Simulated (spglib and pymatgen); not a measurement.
GdCd: cubic, a = 3.7596 Å, b = 3.7596 Å, c = 3.7596 Å, α = 90.00°, β = 90.00°, γ = 90.00°.

### Question
Give the spacings of the planes (3 -2 -1) and (103) and the angle between them.

### Answer
d(3 -2 -1) = 1.005 Å, d(103) = 1.189 Å, angle between normals 90.0°; both lie in the zone [-3 -5 1].

### Question
Give the spacings of the planes (1 1 -2) and (322) and the angle between them.

### Answer
d(1 1 -2) = 1.535 Å, d(322) = 0.912 Å, angle between normals 84.3°; both lie in the zone [6 -8 -1].

### Question
Give the spacings of the planes (-1 2 1) and (3 -1 -1) and the angle between them.

### Answer
d(-1 2 1) = 1.535 Å, d(3 -1 -1) = 1.134 Å, angle between normals 137.6°; both lie in the zone [-1 2 -5].

Coordinates from mp-1031 of the Materials Project (computed, not measured). Analysis: spglib and pymatgen, 0.01 Å.
